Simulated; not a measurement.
Job for the program: R-B3LYP/def2-TZVPPD on CH3Cl (SMILES CCl) with ghost functions. Files ending in .json are basis or fitting sets from the Basis Set Exchange.

Input for the program:
```yaml
crystal:
  periodic: [false, false, false]
  atoms:
    - {symbol: C, position_ang: [0.22277978, -0.56190962, -0.47450080]}
    - {symbol: Cl, position_ang: [1.74970957, -0.02133367, 0.29826443]}
    - {symbol: H, position_ang: [-0.60798262, -0.14350158, 0.08532873]}
    - {symbol: H, position_ang: [0.21503908, -0.20441436, -1.49965319]}
    - {symbol: H, position_ang: [0.19243453, -1.64683133, -0.44671035]}
basis:
  gaussian:
    orbitals: def2-TZVPPD.json
    ghost_atoms:
      - {symbol: As, position_ang: [0.00381514, -0.08058348, 3.56823323]}
      - {symbol: H, position_ang: [-0.30819788, -1.30198439, 2.71106844]}
      - {symbol: H, position_ang: [-0.62332613, 0.86694619, 2.55207690]}
      - {symbol: H, position_ang: [-1.31296954, -0.21656222, 4.33239890]}
hamiltonian:
  xc: {name: B3LYP}
scf: {lower_state_search: off}
```

The head of its log:

```
WARN dft: RAYON_NUM_THREADS=1 ignored (pool sized by the plan → 1); use --threads N
Functional definition: B3LYP
these checks for a lower state are left out or cut short: stability, starts, cluster_reference, orbital_swaps, neighbouring_geometries, increment
integrals: 0.18 GiB planned
1240 factors; their error is unknown
mean field: 1.33 GiB planned
mean field evaluation 1: about -13606.3816 eV, gradient 4.0e1 eV
mean field evaluation 2: about -13603.8861 eV, gradient 4.9e1 eV
```

**Question.** Give the final energy of this run.

**Answer.** -500.1601 hartree.
